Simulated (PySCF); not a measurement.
Gas-phase reaction: 2 SiHCl + 2 SiH4 = Si2H6 + 2 SiH2Cl

Energies from PySCF, thermal terms from the rigid-rotor harmonic-oscillator model, ideal gas at 1 bar. † marks an energy on the PBE0/def2-TZVP geometry and frequencies; other levels use their own. MP2 freezes the core. 6-31G* has spherical d functions here. Open shells (unrestricted): SiH2Cl (multiplicity 2); the rest are closed-shell singlets. B3LYP is the form with VWN-RPA correlation. SiHCl, SiH2Cl: computed as isolated molecules; such fragments, hydroxides, amides, oligomers or adducts are transient or little studied in the gas. MP2 isn't extrapolated to the basis-set limit; its ΔH°(298 K) is -67.3 kJ in def2-SVP and -69.0 kJ in def2-TZVPP. The harmonic model lacks anharmonicity and excited electronic states, which grow with temperature; levels with a mode under 35 cm⁻¹ are left out. Internal rotation in Si2H6 is treated as a harmonic vibration of one conformer, which makes the entropy rough.

ΔH° and ΔS° at 298 K: B3LYP/6-31G* -41 kJ, -114 J/K; B3LYP/def2-TZVP† -41 kJ, -114 J/K; HF/6-31G* -95 kJ, -117 J/K; M06-2X/def2-TZVP† -55 kJ, -114 J/K; MP2/def2-SVP† -67 kJ, -114 J/K; PBE/def2-TZVP† -74 kJ, -114 J/K.

With the heat capacities included, give log10 K (1 bar) at 800, 1200, 1400, 1800, 2000 K from B3LYP/6-31G*, B3LYP/def2-TZVP†, HF/6-31G*, M06-2X/def2-TZVP†, MP2/def2-SVP†, PBE/def2-TZVP†.


| T (K) | B3LYP/6-31G* | B3LYP/def2-TZVP† | HF/6-31G* | M06-2X/def2-TZVP† | MP2/def2-SVP† | PBE/def2-TZVP† |
|---|---|---|---|---|---|---|
| 800 | -3.1 | -3.0 | 0.3 | -2.1 | -1.3 | -0.9 |
| 1200 | -3.7 | -3.7 | -1.6 | -3.1 | -2.6 | -2.3 |
| 1400 | -3.9 | -3.9 | -2.1 | -3.3 | -2.9 | -2.6 |
| 1800 | -4.1 | -4.0 | -2.7 | -3.6 | -3.3 | -3.1 |
| 2000 | -4.1 | -4.1 | -2.9 | -3.7 | -3.4 | -3.2 |
